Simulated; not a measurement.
Final energies of Al(OiPr)3 in kcal/mol relative to the state "singlet", each level at its own relaxed geometry (unnamed code in def2-SVP; open shells unrestricted; singlets unrestricted at PBE, unrestricted at r2SCAN, unrestricted at PBE0). A star marks a level that ends at another structure (bonds, symmetry or shape) than PBE0. Multiplicity 5 is not shown (unconverged, doubtful, dissociated or too high). These are local relaxations, not a global search.

The multiplicity alone is fixed; the levels may sit in different spatial states of the open shells.

The structure taken as zero, at PBE0/def2-SVP:

```xyz
34

Al    -0.0345     0.0117     0.0586
O     -1.1376     1.0582     0.7982
C     -1.9469     1.0610     1.9457
C     -2.8274    -0.1792     1.9890
C     -2.7553     2.3466     1.9630
H     -1.2980     1.0498     2.8449
H     -3.4977    -0.1996     1.1141
H     -3.4490    -0.1988     2.8975
H     -2.2097    -1.0911     1.9779
H     -2.0861     3.2184     1.9208
H     -3.4217     2.3870     1.0868
H     -3.3693     2.4207     2.8735
O      0.6337     0.4367    -1.4380
C      0.4852     1.5085    -2.3356
C     -0.0577     0.9843    -3.6552
C      1.8228     2.2110    -2.5022
H     -0.2414     2.2403    -1.9283
H      0.6393     0.2481    -4.0857
H     -0.1993     1.7989    -4.3820
H     -1.0272     0.4865    -3.5024
H      2.1890     2.5775    -1.5313
H      2.5711     1.5115    -2.9072
H      1.7413     3.0697    -3.1862
O      0.3985    -1.4448     0.8040
C      1.3052    -2.4895     0.5586
C      1.2293    -3.4752     1.7115
C      2.7117    -1.9474     0.3512
H      1.0036    -3.0187    -0.3680
H      1.5290    -2.9836     2.6506
H      1.8895    -4.3395     1.5425
H      0.1994    -3.8415     1.8336
H      2.7316    -1.2410    -0.4936
H      3.0526    -1.4199     1.2572
H      3.4264    -2.7568     0.1364
```
Charge 0, spin multiplicity 1.

Some of these ends are very flat (a mode under 20 cm⁻¹), so their symmetry is not resolved and earns no star.

| state | ends at PBE0 as | PBE | r2SCAN | PBE0 |
|---|---|---|---|---|
| triplet | bonds of the start, pyramidal, angles summing to 293° (C1) | 74.7* | 80.0* | 86.8 |
| singlet | bonds of the start, trigonal planar (C1) | 0.0 | 0.0 | 0.0 |

* triplet, PBE: same bonds, pyramidal, angles summing to 308° (C1); against PBE0: Al–O 1.81 against 1.73/1.82/1.85 Å; sorted bond angles differing by up to 22°; Al–O–C–C torsions 3/60/64/105/125/133° against 22/102/107/110/128/130°, perhaps another electronic state.
* triplet, r2SCAN: same bonds, pyramidal, angles summing to 303° (C1); against PBE0: Al–O 1.78/1.79/1.81 against 1.73/1.82/1.85 Å; sorted bond angles differing by up to 18°; Al–O–C–C torsions 66/94/115/124/144/171° against 22/102/107/110/128/130°, perhaps another electronic state.
